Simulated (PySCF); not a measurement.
Gas-phase reaction: 3 BCl₂NH₂ = B₃N₃Cl₃H₃ + 3 HCl

Method: PySCF energies plus ideal-gas RRHO corrections (1 bar). † marks an energy on the PBE0/def2-TZVP geometry and frequencies; other levels use their own. CCSD(T) freezes the core. 6-31G* has spherical d functions here. All species are closed-shell singlets. B3LYP is the form with VWN-RPA correlation. BCl₂NH₂: computed as isolated molecules; such fragments, hydroxides, amides, oligomers or adducts are transient or little studied in the gas. CCSD(T) isn't extrapolated to the basis-set limit.

```
level               ΔH°(298 K), kJ
------------------  --------------
B3LYP/6-31G*                   [?]
CCSD(T)/def2-SVP†              -50
HF/6-31G*                      [?]
M06-2X/def2-TZVP†              -37
PBE/def2-SVP                   -13
ωB97X-V/def2-TZVP†             [?]
```

Q: Some entries are withheld; supply them.

A: 
- B3LYP/6-31G*, ΔH°(298 K), kJ: -20
- HF/6-31G*, ΔH°(298 K), kJ: -33
- ωB97X-V/def2-TZVP†, ΔH°(298 K), kJ: -31
